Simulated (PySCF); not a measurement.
Gas-phase reaction: InCl3.NH3 + InCl ⇌ 2 InCl2 + NH3

Computed with PySCF and rigid-rotor harmonic-oscillator thermochemistry at 1 bar. † marks an energy on the PBE0/def2-TZVP geometry and frequencies; other levels use their own. MP2 and CCSD(T) freeze the core. Open shells (unrestricted): InCl2 (multiplicity 2); the rest are closed-shell singlets. B3LYP is the form with VWN-RPA correlation. In: scalar-relativistic def2 core potential, no spin-orbit coupling. Adducts (InCl3.NH3) have no counterpoise correction, and HF, PBE, BLYP, B3LYP and PBE0 lack dispersion. InCl3.NH3, InCl2: computed as isolated molecules; such fragments, hydroxides, amides, oligomers or adducts are transient or little studied in the gas. MP2 isn't extrapolated to the basis-set limit; its ΔH°(298 K) is 314.9 kJ in def2-SVP and 323.2 kJ in def2-TZVPP. CCSD(T) isn't extrapolated to the basis-set limit. The harmonic model lacks anharmonicity and excited electronic states, which grow with temperature; levels with a mode under 35 cm⁻¹ are left out. Soft modes under 120 cm⁻¹ make the harmonic entropy rough for InCl3.NH3, InCl2.

| level | ΔE electronic, kJ | ΔH°(298 K), kJ | ΔS°(298 K), J/K | ΔG°(2000 K), kJ |
|---|---|---|---|---|
| B3LYP/def2-TZVP† | 276 | 266 | 164 | -28 |
| BLYP/def2-TZVP† | 257 | 246 | 164 | -47 |
| CCSD(T)/def2-SVP† | 327 | 316 | 164 | 22 |
| MP2/def2-SVP† | 325 | 315 | 164 | 21 |
| PBE/def2-SVP | 294 | 284 | 167 | -15 |
| PBE0/def2-SVP† | 309 | 298 | 164 | 4 |
| r2SCAN/def2-TZVP† | 284 | 273 | 164 | -21 |
ΔH° is lowest at BLYP/def2-TZVP† and highest at CCSD(T)/def2-SVP†. No reference value is set beside these.
